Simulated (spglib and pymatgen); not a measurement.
## AgRuO4 in I4₁/a

Space group I4₁/a, origin choice 1 (No. 88); a = b = 5.1297 Å, c = 11.6280 Å, α = β = γ = 90.00°

```tsv
atom	site	symmetry	x	y	z
Ag	4b	-4..	0.0000	0.0000	0.5000
Ru	4a	-4..	0.0000	0.0000	0.0000
O	16f	1	0.2435	0.1531	0.0806
```

### Question
What layers does a cut along (001) meet, and what is the surface unit cell?

### Answer
Surface mesh 5.130 Å × 5.130 Å, angle 90.0°, area 26.31 Å². The stacking repeats (up to a lateral shift) every 5.814 Å. Layers (atoms within 0.1 Å grouped), per mesh:

```json
[
 {"layer": "1", "height (Å)": "0.00", "atoms": "O2", "gap to next (Å)": "0.94"},
 {"layer": "2", "height (Å)": "0.94", "atoms": "Ag Ru", "gap to next (Å)": "0.94"},
 {"layer": "3", "height (Å)": "1.88", "atoms": "O2", "gap to next (Å)": "1.03"},
 {"layer": "4", "height (Å)": "2.91", "atoms": "O2", "gap to next (Å)": "0.94"},
 {"layer": "5", "height (Å)": "3.84", "atoms": "Ag Ru", "gap to next (Å)": "0.94"},
 {"layer": "6", "height (Å)": "4.78", "atoms": "O2", "gap to next (Å)": "1.03"}
]
```

The structure is the DFT-relaxed one (GGA, GGA+U or r2SCAN) of Materials Project entry mp-761035. By spglib and pymatgen, symprec 0.01 Å.
